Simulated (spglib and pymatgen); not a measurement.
**Li2HIO: a form to analyse**

The cell below is in an arbitrary setting: basis, origin, orientation and order of atoms are not standard.

```cif
data_H4I4Li8O4
_chemical_formula_sum 'H4 I4 Li8 O4'
_space_group_name_H-M_alt 'P 1'
_space_group_IT_number 1
_cell_length_a 6.67455
_cell_length_b 13.65898
_cell_length_c 12.43502
_cell_angle_alpha 112.694
_cell_angle_beta 122.463
_cell_angle_gamma 119.252
loop_
_space_group_symop_operation_xyz
  'x, y, z'
loop_
_atom_site_label
_atom_site_type_symbol
_atom_site_fract_x
_atom_site_fract_y
_atom_site_fract_z
_atom_site_occupancy
H1 H 0.24743 0.94526 0.72964 1
H2 H 0.15903 0.44526 0.64124 1
H3 H 0.79575 0.94526 0.22964 1
H4 H 0.70735 0.44526 0.14124 1
I1 I 0.73611 0.94526 0.86015 1
I2 I 0.56809 0.94526 0.36015 1
I3 I 0.38669 0.44526 0.51073 1
I4 I 0.21867 0.44526 0.01073 1
Li1 Li 0.42799 0.69549 0.32499 1
Li2 Li 0.52771 0.19549 0.04635 1
Li3 Li 0.30543 0.19503 0.32453 1
Li4 Li 0.42707 0.19503 0.82453 1
Li5 Li 0.30635 0.69549 0.82499 1
Li6 Li 0.64935 0.19549 0.54635 1
Li7 Li 0.64843 0.69503 0.04589 1
Li8 Li 0.52679 0.69503 0.54589 1
O1 O 0.08027 0.94526 0.70429 1
O2 O 0.87451 0.44526 0.16659 1
O3 O 0.91221 0.94526 0.20429 1
O4 O 0.04257 0.44526 0.66659 1
```

### Question
Determine the space group and list the independent atoms.

### Answer
Orthorhombic, point group mmm, Pearson symbol oP20; the primitive cell holds 20 atoms. Sites, in one of the equivalent choices of origin:

Space group Pnma (No. 62); a = 10.4919 Å, b = 5.6514 Å, c = 6.6746 Å, α = 90.00°, β = 90.00°, γ = 90.00°

```
atom  site  symmetry       x       y       z
----  ----  --------  ------  ------  ------
Li      8d         1  0.1107  0.5002  0.4392
H       4c       .m.  0.0442  0.2500  0.7258
I       4c       .m.  0.1747  0.2500  0.0840
O       4c       .m.  0.0189  0.2500  0.5840
```

Coordinates from mp-643069 of the Materials Project (computed, not measured). By spglib and pymatgen, symprec 0.01 Å.
